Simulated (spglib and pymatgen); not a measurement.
**Sr2V3HO9 structure problem**

Data:

```cif
data_H2O18Sr4V6
_chemical_formula_sum 'Sr4 V6 H2 O18'
_space_group_name_H-M_alt 'P 1'
_space_group_IT_number 1
_cell_length_a 7.71827
_cell_length_b 6.23017
_cell_length_c 8.88997
_cell_angle_alpha 90.000
_cell_angle_beta 111.618
_cell_angle_gamma 90.000
loop_
_space_group_symop_operation_xyz
  'x, y, z'
loop_
_atom_site_label
_atom_site_type_symbol
_atom_site_fract_x
_atom_site_fract_y
_atom_site_fract_z
_atom_site_occupancy
Sr1 Sr 0.67330 0.75000 0.59120 1
Sr2 Sr 0.32670 0.25000 0.40880 1
Sr3 Sr 0.26450 0.75000 0.75140 1
Sr4 Sr 0.73550 0.25000 0.24860 1
V1 V 0.00000 0.00000 0.00000 1
V2 V 0.00000 0.50000 0.00000 1
V3 V 0.96180 0.25000 0.65940 1
V4 V 0.03820 0.75000 0.34060 1
V5 V 0.44220 0.75000 0.17760 1
V6 V 0.55780 0.25000 0.82240 1
H1 H 0.71800 0.75000 0.96570 1
H2 H 0.28200 0.25000 0.03430 1
O1 O 0.01520 0.01000 0.77900 1
O2 O 0.98480 0.99000 0.22100 1
O3 O 0.98480 0.51000 0.22100 1
O4 O 0.01520 0.49000 0.77900 1
O5 O 0.50970 0.97410 0.30120 1
O6 O 0.49030 0.02590 0.69880 1
O7 O 0.49030 0.47410 0.69880 1
O8 O 0.50970 0.52590 0.30120 1
O9 O 0.19330 0.75000 0.05830 1
O10 O 0.80670 0.25000 0.94170 1
O11 O 0.73040 0.25000 0.54250 1
O12 O 0.26960 0.75000 0.45750 1
O13 O 0.81940 0.75000 0.91990 1
O14 O 0.18060 0.25000 0.08010 1
O15 O 0.07970 0.25000 0.53100 1
O16 O 0.92030 0.75000 0.46900 1
O17 O 0.54570 0.75000 0.03710 1
O18 O 0.45430 0.25000 0.96290 1
```

Problem. What is the symmetry of this crystal? Give space group, standard cell and sites.

Solution. Monoclinic, point group 2/m, Pearson symbol mP30; the primitive cell holds 30 atoms. Sites, in one of the equivalent choices of origin:

Space group P2₁/m (No. 11); a = 7.718 Å, b = 6.230 Å, c = 8.890 Å, α = 90.00°, β = 111.62°, γ = 90.00°

| atom | site | symmetry | x | y | z |
|---|---|---|---|---|---|
| Sr | 2e | m | 0.3267 | 0.2500 | 0.4088 |
| Sr | 2e | m | 0.7355 | 0.2500 | 0.2486 |
| V | 2a | -1 | 0.0000 | 0.0000 | 0.0000 |
| V | 2e | m | 0.0382 | 0.7500 | 0.3406 |
| V | 2e | m | 0.4422 | 0.7500 | 0.1776 |
| H | 2e | m | 0.2820 | 0.2500 | 0.0343 |
| O | 4f | 1 | 0.0152 | 0.0100 | 0.7790 |
| O | 4f | 1 | 0.4903 | 0.0259 | 0.6988 |
| O | 2e | m | 0.1933 | 0.7500 | 0.0583 |
| O | 2e | m | 0.2696 | 0.7500 | 0.4575 |
| O | 2e | m | 0.1806 | 0.2500 | 0.0801 |
| O | 2e | m | 0.0797 | 0.2500 | 0.5310 |
| O | 2e | m | 0.5457 | 0.7500 | 0.0371 |

Coordinates from mp-1192478 of the Materials Project (computed, not measured). Worked out with spglib and pymatgen to 0.01 Å.
